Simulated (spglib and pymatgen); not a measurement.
Space group Pc (No. 7); a = 9.100 Å, b = 6.587 Å, c = 12.513 Å, α = 90.00°, β = 96.57°, γ = 90.00°

```
atom  site  symmetry       x       y       z
----  ----  --------  ------  ------  ------
K       2a         1  0.2291  0.3014  0.1867
K       2a         1  0.7992  0.1999  0.8192
Au      2a         1  0.5119  0.2490  0.5063
Au      2a         1  0.0127  0.2474  0.5015
Cl      2a         1  0.3484  0.4996  0.4366
Cl      2a         1  0.6746  0.0023  0.0761
Cl      2a         1  0.5072  0.1014  0.3375
Cl      2a         1  0.5172  0.6029  0.1752
Cl      2a         1  0.8923  0.4609  0.0488
Cl      2a         1  0.1326  0.0451  0.9544
Cl      2a         1  0.1039  0.1972  0.6808
Cl      2a         1  0.9217  0.2977  0.3220
```

**Question.** List the strongest reflections for neutron radiation (λ = 1.5401 Å).

**Answer.** Simulated powder pattern, neutron, λ = 1.5401 Å (kinematic, ideal powder, no thermal factors, coherent scattering alone; the 30 strongest lines at most, above 1 %, up to 2θ = 90°):

```csv
2θ (°),I/Imax (%),hkl
14.23,23,(002)
15.21,66,(011)
19.62,39,(200)+(012)
23.85,95,(210)
24.25,100,(-2 1 1)
26.67,84,(-2 1 2)
29.27,23,(-1 0 4)
29.44,35,(-1 2 1)
30.00,27,(121)
31.46,60,(104)
32.33,78,(-1 1 4)
32.79,70,(122)
34.32,27,(-3 1 2)
34.34,35,(114)
35.75,28,(-2 2 2)
37.16,43,(312)
38.67,22,(015)
42.06,30,(-4 1 1)
45.68,26,(215)
45.86,25,(-1 1 6)+(-1 2 5)
46.33,32,(224)+(412)
46.77,22,(033)
47.55,27,(-2 3 2)
49.68,60,(-4 2 2)
50.41,23,(500)
52.09,59,(026)+(-1 2 6)
52.24,21,(233)
64.40,25,(-4 1 7)+(340)
76.71,23,(-6 3 2)
78.11,24,(-6 3 3)
```

Structure: Materials Project mp-27181, relaxed with DFT. Worked out with spglib and pymatgen to 0.01 Å.
